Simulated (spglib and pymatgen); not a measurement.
**Nd₃Ho structure problem**

```
CELL_PARAMETERS angstrom
     -2.58541     2.58541     5.12183
      2.58541    -2.58541     5.12183
      2.58541     2.58541    -5.12183
ATOMIC_POSITIONS crystal
  Nd 0.75000 0.25000 0.50000
  Nd 0.25000 0.75000 0.50000
  Nd 0.50000 0.50000 0.00000
  Ho 0.00000 0.00000 0.00000
```

**Question.** Compute the reciprocal basis b1, b2, b3 (a_i·b_j = 2π δ_ij).

**Answer.** rows in 1/Å:
```
0.0000  1.2151  0.6134
1.2151  0.0000  0.6134
1.2151  1.2151  0.0000
```

Zone volume 1.811 Å⁻³.

**Question.** Reduce the Γ-centred 10×10×10 Monkhorst–Pack mesh by symmetry and time reversal: how many points are left?

**Answer.** 102 of 1000.

The structure is the DFT-relaxed one (GGA, GGA+U or r2SCAN) of Materials Project entry mp-976418. Worked out with spglib and pymatgen to 0.01 Å.
